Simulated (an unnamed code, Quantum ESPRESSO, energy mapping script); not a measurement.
**VBr2O: energy mapping under PBE+U (4.22 eV), QE, GBRV**

Aim: the exchange couplings of VBr2O from the energies of a few collinear orders, and the ordering temperature that they give.

Main program and level: Quantum ESPRESSO 7.5; PBE with U = 4.22 eV on V d, ortho-atomic projectors, k-point spacing 0.5 1/Å; plane waves, U on orthogonalised atomic orbitals unless named otherwise, collinear spin, no spin–orbit coupling.

**1. Set-up**

Symmetry: P-1, No. 2, triclinic system. The conventional cell has a = 3.604 Å, b = 3.667 Å, c = 7.033 Å, α = 75.12°, β = 75.70°, γ = 89.98°. V has 2 O at 1.80 Å and 4 Br at 2.55 Å nearest. Nearest to Br lie 2 V at 2.55 Å. O has 2 V at 1.80 Å nearest. Farther neighbours and most contacts between anions are not listed.

Coordinates:

```cif
data_structure
_symmetry_space_group_name_H-M 'P-1'
_symmetry_Int_Tables_number 2
_cell_length_a 3.6039
_cell_length_b 3.6672
_cell_length_c 7.0327
_cell_angle_alpha 75.121
_cell_angle_beta 75.697
_cell_angle_gamma 89.985
_cell_volume 86.85
loop_
_atom_site_label
_atom_site_type_symbol
_atom_site_symmetry_multiplicity
_atom_site_Wyckoff_symbol
_atom_site_fract_x
_atom_site_fract_y
_atom_site_fract_z
_atom_site_occupancy
V1 V 1 a 0.00000 0.00000 0.00000 1
Br1 Br 2 i 0.86998 0.36732 0.26933 1
O1 O 1 d 0.50000 0.00000 0.00000 1
```

The cell comes from a database of computed structures, and need not be the one that the compound takes in experiment.

A Hubbard U penalises fractional filling of the shell. It raises the cost of virtual hops to the neighbours, so couplings that rest on such hops usually weaken. These runs use Quantum ESPRESSO. Settings are also changed on purpose: k-point spacing 0.5 1/Å.

**2. Run 1 (parallel; cell A, 8 atoms)**

Each cell gets its own parallel run on the same mesh, so that most of the mesh error cancels in the differences.

The potential files are GBRV's for PBE; pw.x takes the functional from them.

pw.in reads:

```
&control
  calculation = 'scf'
  prefix = 'pw'
  outdir = './tmp/'
  pseudo_dir = './pseudo/'
  verbosity = 'low'
/
&system
  ibrav = 0
  nat = 8
  ntyp = 3
  ecutwfc = 45
  ecutrho = 360
  nbnd = 48
  occupations = 'smearing'
  smearing = 'fd'
  degauss = 0.00367493
  nspin = 2
  starting_magnetization(1) = 0.1538
/
&electrons
  conv_thr = 2.0e-08
  electron_maxstep = 120
  mixing_beta = 0.3
  mixing_mode = 'plain'
/
ATOMIC_SPECIES
  V 50.9415 V.upf
  Br 79.9040 Br.upf
  O 15.9990 O.upf
CELL_PARAMETERS angstrom
  -3.60296176 3.66722019 0.00000000
  3.60490368 3.66722019 0.00000000
  -1.73639396 1.86188095 -6.57120626
ATOMIC_POSITIONS crystal
  V 0.00000000 0.00000000 0.00000000
  V 0.50000000 0.50000000 0.00000000
  Br 0.88333268 0.75331010 0.73067338
  Br 0.38333269 0.25331011 0.73067338
  Br 0.61666732 0.74668990 0.26932662
  Br 0.11666731 0.24668989 0.26932662
  O 0.75000000 0.25000000 0.00000000
  O 0.25000000 0.75000000 0.00000000
K_POINTS automatic
  3 3 2 0 0 0
HUBBARD {ortho-atomic}
U V-3d 4.22
```

The run is started by

```bash
$ OMP_NUM_THREADS=1 mpirun -n 4 pw.x -nk 4 -in pw.in > pw.out
```

What it wrote:

```text
Program PWSCF v.7.5 starts
[...]
unit-cell volume          =    1172.1558 (a.u.)^3
     number of atoms/cell      =            8
[...]
number of electrons       =        66.00
     number of Kohn-Sham states=           48
     kinetic-energy cutoff     =      45.0000  Ry
     charge density cutoff     =     360.0000  Ry
     scf convergence threshold =      2.0E-08
[...]
Exchange-correlation= SLA  PW   PBE  PBE
[...]
Hubbard projectors: ortho-atomic
     Hubbard parameters of DFT+U (Dudarev formulation) in eV:
[...]
atomic species   magnetization
[...]
2 Sym. Ops., with inversion, found
[...]
number of k points=    10  Fermi-Dirac smearing, width (Ry)=  0.0037
[...]
Number of occupied Hubbard levels =    6.0000
     Atomic wfc used for Hubbard projectors are orthogonalized
[...]
iteration #  1     ecut=    45.00 Ry     beta= 0.30
[...]
Number of occupied Hubbard levels =    5.3480
[...]
total energy              =    -541.55334538 Ry
     estimated scf accuracy    <       1.98264304 Ry
     total magnetization       =     2.00 Bohr mag/cell
     absolute magnetization    =     4.20 Bohr mag/cell
     iteration #  2     ecut=    45.00 Ry     beta= 0.30
[...]
total energy              =    -541.92580605 Ry
     estimated scf accuracy    <       0.87382933 Ry
     total magnetization       =     2.10 Bohr mag/cell
     absolute magnetization    =     5.59 Bohr mag/cell
     iteration #  3     ecut=    45.00 Ry     beta= 0.30
[...]
total energy              =    -542.07401499 Ry
     estimated scf accuracy    <       0.27757647 Ry
     total magnetization       =     2.00 Bohr mag/cell
     absolute magnetization    =     3.94 Bohr mag/cell
     iteration #  4     ecut=    45.00 Ry     beta= 0.30
[...]
total energy              =    -542.11344809 Ry
     estimated scf accuracy    <       0.06863361 Ry
     total magnetization       =     2.01 Bohr mag/cell
     absolute magnetization    =     4.32 Bohr mag/cell
     iteration #  5     ecut=    45.00 Ry     beta= 0.30
[...]
total energy              =    -542.11467416 Ry
     estimated scf accuracy    <       0.07105946 Ry
     total magnetization       =     2.01 Bohr mag/cell
     absolute magnetization    =     4.61 Bohr mag/cell
     iteration #  6     ecut=    45.00 Ry     beta= 0.30
[...]
total energy              =    -542.12429521 Ry
     estimated scf accuracy    <       0.00432432 Ry
     total magnetization       =     2.00 Bohr mag/cell
     absolute magnetization    =     4.14 Bohr mag/cell
     iteration #  7     ecut=    45.00 Ry     beta= 0.30
[...]
total energy              =    -542.12505671 Ry
     estimated scf accuracy    <       0.00194131 Ry
     total magnetization       =     2.00 Bohr mag/cell
     absolute magnetization    =     4.08 Bohr mag/cell
     iteration #  8     ecut=    45.00 Ry     beta= 0.30
[...]
total energy              =    -542.12535006 Ry
     estimated scf accuracy    <       0.00193976 Ry
     total magnetization       =     2.00 Bohr mag/cell
     absolute magnetization    =     3.96 Bohr mag/cell
     iteration #  9     ecut=    45.00 Ry     beta= 0.30
[...]
total energy              =    -542.12551632 Ry
     estimated scf accuracy    <       0.00084041 Ry
     total magnetization       =     2.00 Bohr mag/cell
     absolute magnetization    =     3.90 Bohr mag/cell
     iteration # 10     ecut=    45.00 Ry     beta= 0.30
[...]
total energy              =    -542.12565777 Ry
     estimated scf accuracy    <       0.00016170 Ry
     total magnetization       =     2.00 Bohr mag/cell
     absolute magnetization    =     3.84 Bohr mag/cell
[...]
total energy              =    -542.12593238 Ry
[...]
iteration # 16     ecut=    45.00 Ry     beta= 0.30
[...]
total energy              =    -542.12593321 Ry
     estimated scf accuracy    <       0.00000026 Ry
     total magnetization       =     2.00 Bohr mag/cell
     absolute magnetization    =     3.59 Bohr mag/cell
     iteration # 17     ecut=    45.00 Ry     beta= 0.30
[...]
total energy              =    -542.12593344 Ry
     estimated scf accuracy    <       0.00000011 Ry
     total magnetization       =     2.00 Bohr mag/cell
     absolute magnetization    =     3.59 Bohr mag/cell
     iteration # 18     ecut=    45.00 Ry     beta= 0.30
[...]
total energy              =    -542.12593352 Ry
     estimated scf accuracy    <       0.00000005 Ry
     total magnetization       =     2.00 Bohr mag/cell
     absolute magnetization    =     3.59 Bohr mag/cell
     iteration # 19     ecut=    45.00 Ry     beta= 0.30
[...]
total energy              =    -542.12593355 Ry
     estimated scf accuracy    <       0.00000003 Ry
     total magnetization       =     2.00 Bohr mag/cell
     absolute magnetization    =     3.59 Bohr mag/cell
     iteration # 20     ecut=    45.00 Ry     beta= 0.30
[...]
Magnetic moment per site  (integrated on atomic sphere of radius R)
     atom   1 (R=0.145)  charge=  9.1566  magn=  0.9524
     atom   2 (R=0.145)  charge=  9.1566  magn=  0.9524
     atom   3 (R=0.204)  charge=  4.8595  magn= -0.0755
     atom   4 (R=0.204)  charge=  4.8595  magn= -0.0755
     atom   5 (R=0.204)  charge=  4.8595  magn= -0.0755
     atom   6 (R=0.204)  charge=  4.8595  magn= -0.0755
     atom   7 (R=0.145)  charge=  5.0175  magn= -0.1724
     atom   8 (R=0.145)  charge=  5.0175  magn= -0.1724
     End of self-consistent calculation
     =================== HUBBARD OCCUPATIONS ===================
     ------------------------ ATOM    1 ------------------------
     Tr[ns(  1)] (up, down, total) =   2.37186  0.96999  3.34185
     Atomic magnetic moment for atom   1 =   1.40187
     SPIN  1
     eigenvalues:
       0.302  0.331  0.361  0.384  0.995
     eigenvectors (columns):
       0.000 -0.001  0.004  0.501 -0.866
      -0.004  1.000 -0.007  0.001 -0.000
      -0.002  0.007  1.000 -0.008 -0.001
       0.000  0.001 -0.007 -0.866 -0.501
       1.000  0.004  0.002  0.000  0.000
     occupation matrix ns (before diag.):
       0.841  0.000  0.000  0.265 -0.000
       0.000  0.331 -0.000 -0.000  0.000
       0.000 -0.000  0.361  0.000  0.000
       0.265 -0.000  0.000  0.537 -0.000
[...]
SPIN  2
     eigenvalues:
[...]
eigenvectors (columns):
[...]
occupation matrix ns (before diag.):
[...]
------------------------ ATOM    2 ------------------------
     Tr[ns(  2)] (up, down, total) =   2.37185  0.96998  3.34184
     Atomic magnetic moment for atom   2 =   1.40187
     SPIN  1
     eigenvalues:
[...]
eigenvectors (columns):
[...]
occupation matrix ns (before diag.):
[...]
SPIN  2
     eigenvalues:
[...]
eigenvectors (columns):
[...]
occupation matrix ns (before diag.):
       0.109  0.000 -0.000 -0.115  0.000
       0.000  0.170 -0.000  0.000 -0.000
      -0.000 -0.000  0.264  0.000  0.000
      -0.115  0.000  0.000  0.252  0.000
       0.000 -0.000  0.000  0.000  0.175
     Number of occupied Hubbard levels =    6.6837
 ------ SPIN UP ------------
          k = 0.0000 0.0000 0.0000 (  5973 PWs)   bands (ev):
   -61.3233 -61.3219 -35.3169 -35.2633 -35.0622 -35.0511 -35.0471 -35.0442
   -13.2866 -12.1613  -9.7963  -9.3755  -9.1599  -9.0492  -1.7795  -0.3755
    -0.0942   0.2860   0.8630   1.5607   1.6577   1.8622   1.9742   1.9824
     2.0364   2.1084   2.3125   2.3482   2.5427   3.3702   3.4170   3.9940
     4.0371   4.4592   4.9612   5.5713   6.6295   6.8040   7.0040   7.2576
     7.2699   8.6177  10.8671  11.3901  11.9809  12.9442  13.5012  13.6295
          k = 0.0000 0.0000 0.3912 (  5992 PWs)   bands (ev):
   -61.3233 -61.3219 -35.3169 -35.2633 -35.0622 -35.0511 -35.0471 -35.0442
   -13.2848 -12.1613  -9.6274  -9.5716  -9.1602  -9.0489  -1.7795  -0.0941
     0.0385   0.2858   0.8631   1.5603   1.6433   1.7234   1.9296   1.9636
     1.9735   2.3153   2.3468   2.4647   2.5433   2.9970   3.3694   3.5571
[...]
k = 0.2377 0.2336 0.0034 (  5979 PWs)   bands (ev):
[...]
k = 0.2377 0.2336 0.3945 (  5975 PWs)   bands (ev):
[...]
k =-0.2377 0.2337 0.1290 (  5972 PWs)   bands (ev):
[...]
k =-0.2377 0.2337 0.5202 (  5976 PWs)   bands (ev):
[...]
k = 0.0000 0.4673 0.1324 (  5968 PWs)   bands (ev):
[...]
k = 0.0000 0.4673 0.5236 (  5982 PWs)   bands (ev):
[...]
k =-0.4755 0.0001 0.1257 (  5956 PWs)   bands (ev):
[...]
k =-0.4755 0.0001 0.5169 (  5965 PWs)   bands (ev):
[...]
------ SPIN DOWN ----------
          k = 0.0000 0.0000 0.0000 (  5973 PWs)   bands (ev):
[...]
k = 0.0000 0.0000 0.3912 (  5992 PWs)   bands (ev):
[...]
k = 0.2377 0.2336 0.0034 (  5979 PWs)   bands (ev):
[...]
k = 0.2377 0.2336 0.3945 (  5975 PWs)   bands (ev):
[...]
k =-0.2377 0.2337 0.1290 (  5972 PWs)   bands (ev):
[...]
k =-0.2377 0.2337 0.5202 (  5976 PWs)   bands (ev):
[...]
k = 0.0000 0.4673 0.1324 (  5968 PWs)   bands (ev):
[...]
k = 0.0000 0.4673 0.5236 (  5982 PWs)   bands (ev):
[...]
k =-0.4755 0.0001 0.1257 (  5956 PWs)   bands (ev):
[...]
k =-0.4755 0.0001 0.5169 (  5965 PWs)   bands (ev):
[...]
-13.1942 -12.7929  -9.6264  -9.4511  -9.3750  -9.2944  -0.8796   0.4428
     0.5407   0.5880   0.6892   0.8274   1.2269   1.4290   2.1727   2.3287
     2.3814   2.4198   2.8144   2.8443   3.3587   3.7014   3.7816   4.0553
     6.9922   7.0621   7.4580   7.7286   7.8147   7.9705   7.9742   7.9934
     8.7010   9.4510  12.2676  12.6787  12.6821  13.3897  13.7753  13.9609
     the Fermi energy is     4.6970 ev
!    total energy              =    -542.12593358 Ry
     estimated scf accuracy    <          6.9E-09 Ry
     smearing contrib. (-TS)   =      -0.00002852 Ry
     internal energy E=F+TS    =    -542.12590506 Ry
     The total energy is F=E-TS. E is the sum of the following terms:
     one-electron contribution =    -345.65561121 Ry
     hartree contribution      =     194.23833684 Ry
     xc contribution           =    -158.18926230 Ry
     ewald contribution        =    -233.02903831 Ry
     Hubbard energy            =       0.50966991 Ry
     total magnetization       =     2.00 Bohr mag/cell
     absolute magnetization    =     3.59 Bohr mag/cell
     convergence has been achieved in  20 iterations
=------------------------------------------------------------------------------=
   JOB DONE.
=------------------------------------------------------------------------------=
```

It took 83 s on 4 MPI ranks of Arm Neoverse V1, shared host; peak memory 1.1 GiB; 5.5 min of CPU time.

The run ends ferromagnetic.

**3. Compensated +− start in cell A (8 atoms)**

This order reverses 2 of the 2 neighbours at 3.60 Å, 2 of the 2 neighbours at 3.67 Å and 0 of the 4 neighbours at 5.14 Å, counted for an average magnetic atom.

Edit pw.in of step 2 so:

```diff
@@ -10,6 +10,6 @@
   nat = 8
-  ntyp = 3
+  ntyp = 4
   ecutwfc = 45
   ecutrho = 360
-  nbnd = 48
+  nbnd = 46
   occupations = 'smearing'
@@ -19,2 +19,3 @@
   starting_magnetization(1) = 0.1538
+  starting_magnetization(2) = -0.1538
 /
@@ -27,3 +28,4 @@
 ATOMIC_SPECIES
-  V 50.9415 V.upf
+  V1 50.9415 V.upf
+  V2 50.9415 V.upf
   Br 79.9040 Br.upf
@@ -35,4 +37,4 @@
 ATOMIC_POSITIONS crystal
-  V 0.00000000 0.00000000 0.00000000
-  V 0.50000000 0.50000000 0.00000000
+  V1 0.00000000 0.00000000 0.00000000
+  V2 0.50000000 0.50000000 0.00000000
   Br 0.88333268 0.75331010 0.73067338
@@ -46,2 +48,3 @@
 HUBBARD {ortho-atomic}
-U V-3d 4.22
+U V1-3d 4.22
+U V2-3d 4.22
```

What it wrote:

```text
[banner, memory and clock lines left out]
Program PWSCF v.7.5 starts
[...]
unit-cell volume          =    1172.1558 (a.u.)^3
     number of atoms/cell      =            8
[...]
number of electrons       =        66.00
     number of Kohn-Sham states=           46
     kinetic-energy cutoff     =      45.0000  Ry
     charge density cutoff     =     360.0000  Ry
     scf convergence threshold =      2.0E-08
[...]
Exchange-correlation= SLA  PW   PBE  PBE
[...]
Hubbard projectors: ortho-atomic
     Hubbard parameters of DFT+U (Dudarev formulation) in eV:
[...]
atomic species   magnetization
[...]
2 Sym. Ops., with inversion, found
[...]
number of k points=    10  Fermi-Dirac smearing, width (Ry)=  0.0037
[...]
Number of occupied Hubbard levels =    6.0000
     Atomic wfc used for Hubbard projectors are orthogonalized
[...]
iteration #  1     ecut=    45.00 Ry     beta= 0.30
[...]
Number of occupied Hubbard levels =    5.3567
[...]
total energy              =    -541.64875679 Ry
     estimated scf accuracy    <       1.93662260 Ry
     total magnetization       =     0.00 Bohr mag/cell
     absolute magnetization    =     3.53 Bohr mag/cell
     iteration #  2     ecut=    45.00 Ry     beta= 0.30
[...]
total energy              =    -542.02691316 Ry
     estimated scf accuracy    <       0.39587668 Ry
     total magnetization       =    -0.00 Bohr mag/cell
     absolute magnetization    =     3.76 Bohr mag/cell
     iteration #  3     ecut=    45.00 Ry     beta= 0.30
[...]
total energy              =    -542.09094872 Ry
     estimated scf accuracy    <       0.14361472 Ry
     total magnetization       =    -0.00 Bohr mag/cell
     absolute magnetization    =     3.19 Bohr mag/cell
[...]
total energy              =    -542.12301430 Ry
[...]
iteration # 14     ecut=    45.00 Ry     beta= 0.30
[...]
total energy              =    -542.12301446 Ry
     estimated scf accuracy    <       0.00000003 Ry
     total magnetization       =    -0.00 Bohr mag/cell
     absolute magnetization    =     2.73 Bohr mag/cell
     iteration # 15     ecut=    45.00 Ry     beta= 0.30
[...]
Magnetic moment per site  (integrated on atomic sphere of radius R)
     atom   1 (R=0.145)  charge=  9.1505  magn=  0.8575
     atom   2 (R=0.145)  charge=  9.1505  magn= -0.8575
[...]
SPIN  2
     eigenvalues:
[...]
eigenvectors (columns):
[...]
occupation matrix ns (before diag.):
[...]
------------------------ ATOM    2 ------------------------
     Tr[ns(  2)] (up, down, total) =   1.04237  2.29091  3.33328
     Atomic magnetic moment for atom   2 =  -1.24854
     SPIN  1
     eigenvalues:
[...]
eigenvectors (columns):
[...]
occupation matrix ns (before diag.):
[...]
SPIN  2
     eigenvalues:
[...]
eigenvectors (columns):
[...]
occupation matrix ns (before diag.):
[...]
0.264 -0.000  0.000  0.526 -0.000
      -0.000  0.000  0.000 -0.000  0.279
     Number of occupied Hubbard levels =    6.6666
 ------ SPIN UP ------------
          k = 0.0000 0.0000 0.0000 (  5973 PWs)   bands (ev):
   -61.3564 -60.1529 -35.3134 -35.0951 -35.0772 -34.7500 -33.5954 -33.5609
   -13.4130 -12.3218  -9.8210  -9.4072  -9.1920  -9.0756  -1.7184  -0.0774
    -0.0303   0.6355   0.9656   1.5670   1.5776   1.8771   1.9135   1.9561
[...]
7.9279   8.9887  10.9436  11.4079  12.0390  12.9335
          k = 0.0000 0.0000 0.3912 (  5992 PWs)   bands (ev):
[...]
8.0365   8.9873  11.4060  11.9272  12.1301  12.9384
          k = 0.2377 0.2336 0.0034 (  5979 PWs)   bands (ev):
[...]
8.0484   9.0724  12.0325  12.2148  13.0897  13.4123
[...]
k =-0.2377 0.2337 0.1290 (  5972 PWs)   bands (ev):
[...]
k =-0.2377 0.2337 0.5202 (  5976 PWs)   bands (ev):
[...]
k =-0.4755 0.0001 0.1257 (  5956 PWs)   bands (ev):
[...]
------ SPIN DOWN ----------
[...]
k = 0.0000 0.4673 0.1324 (  5968 PWs)   bands (ev):
[...]
k = 0.0000 0.4673 0.5236 (  5982 PWs)   bands (ev):
[...]
k =-0.4755 0.0001 0.1257 (  5956 PWs)   bands (ev):
[...]
8.1408   8.8142  12.2506  12.5911  12.9784  13.2524
          k =-0.4755 0.0001 0.5169 (  5965 PWs)   bands (ev):
[...]
2.3186   2.3206   2.4309   2.8126   2.9336   3.3717   3.7647   3.8461
     4.1467   6.0632   6.1860   6.9285   7.3252   7.4701   7.5472   7.6899
     8.1368   9.0724  12.1826  12.5964  12.6123  13.2748
     the Fermi energy is     4.9530 ev
!    total energy              =    -542.12301452 Ry
     estimated scf accuracy    <       0.00000001 Ry
     smearing contrib. (-TS)   =      -0.00000023 Ry
     internal energy E=F+TS    =    -542.12301429 Ry
     The total energy is F=E-TS. E is the sum of the following terms:
     one-electron contribution =    -345.53595885 Ry
     hartree contribution      =     194.09548651 Ry
     xc contribution           =    -158.16599441 Ry
     ewald contribution        =    -233.02903831 Ry
     Hubbard energy            =       0.51249077 Ry
     total magnetization       =    -0.00 Bohr mag/cell
     absolute magnetization    =     2.72 Bohr mag/cell
     convergence has been achieved in  15 iterations
```

Run time: 64 s. Hardware: 4 MPI ranks; peak memory 1.1 GiB.

The run ends antiferromagnetic, 19.76 meV a magnetic atom above the parallel order of its cell, a difference that unlike orbital or electronic states can set, not exchange alone.

**4. Run 3 (parallel; cell B, 8 atoms)**

The parallel order again, as the reference for this cell.

This run holds the same structure in another cell (a 5.141 → 3.604 Å, b 5.142 → 7.047 Å, c 7.047 → 7.334 Å, α 89.1 → 105.3°, β 68.8 → 90.0°, γ 89.0 → 104.3°).

pw.in reads:

```
&control
  calculation = 'scf'
  prefix = 'pw'
  outdir = './tmp/'
  pseudo_dir = './pseudo/'
  verbosity = 'low'
/
&system
  ibrav = 0
  nat = 8
  ntyp = 3
  ecutwfc = 45
  ecutrho = 360
  nbnd = 48
  occupations = 'smearing'
  smearing = 'fd'
  degauss = 0.00367493
  nspin = 2
  starting_magnetization(1) = 0.1538
/
&electrons
  conv_thr = 2.0e-08
  electron_maxstep = 120
  mixing_beta = 0.3
  mixing_mode = 'plain'
/
ATOMIC_SPECIES
  V 50.9415 V.upf
  Br 79.9040 Br.upf
  O 15.9990 O.upf
CELL_PARAMETERS angstrom
  -3.60393272 0.00000000 0.00000000
  1.73639396 -1.86188095 6.57120626
  0.00194192 7.33444038 0.00000000
ATOMIC_POSITIONS crystal
  V 0.00000000 0.00000000 0.00000000
  V 0.00000000 0.00000000 0.50000000
  Br 0.13002258 0.26932662 0.31832140
  Br 0.13002258 0.26932662 0.81832140
  Br 0.86997742 0.73067338 0.68167860
  Br 0.86997742 0.73067338 0.18167860
  O 0.50000000 0.00000000 0.00000000
  O 0.50000000 0.00000000 0.50000000
K_POINTS automatic
  4 2 2 0 0 0
HUBBARD {ortho-atomic}
U V-3d 4.22
```

What it wrote:

```text
[banner, memory and clock lines left out]
Program PWSCF v.7.5 starts
[...]
unit-cell volume          =    1172.1558 (a.u.)^3
     number of atoms/cell      =            8
[...]
number of electrons       =        66.00
     number of Kohn-Sham states=           48
     kinetic-energy cutoff     =      45.0000  Ry
     charge density cutoff     =     360.0000  Ry
[...]
The total energy is F=E-TS. E is the sum of the following terms:
     one-electron contribution =    -345.69158801 Ry
     hartree contribution      =     194.27541282 Ry
     xc contribution           =    -158.19032291 Ry
     ewald contribution        =    -233.02903830 Ry
     Hubbard energy            =       0.50993086 Ry
     total magnetization       =     2.00 Bohr mag/cell
     absolute magnetization    =     3.64 Bohr mag/cell
     convergence has been achieved in  21 iterations
[key lines of the parts left out:]
!    total energy              =    -542.12586048 Ry
the Fermi energy is     4.6196 ev
```

Run time: 90 s. Hardware: 4 MPI ranks; peak memory 1.1 GiB; 6 min of CPU time.

The run ends ferromagnetic. For each magnetic atom its energy differs from the parallel run of the first cell by 1.27 meV, an error that one common reference would have brought in.

(Continued in part 2 of 2.)

[Logs and program files are shortened in this print: banners, set-up blocks, solver, clock and traceback lines can be left out without a mark of their own.]

[Logs are printed without paths, hosts, clocks, repeated set-up lines and the standing remarks that a program may print on its own settings, such as how far it seeks lower states.]

[Hosts, paths, dates, database ids (printed as entryN), source tags and the programs' standing remarks are cut or masked in the printed files.]

[Where a cell is said to come from a database of computed structures, the database is the Materials Project.]
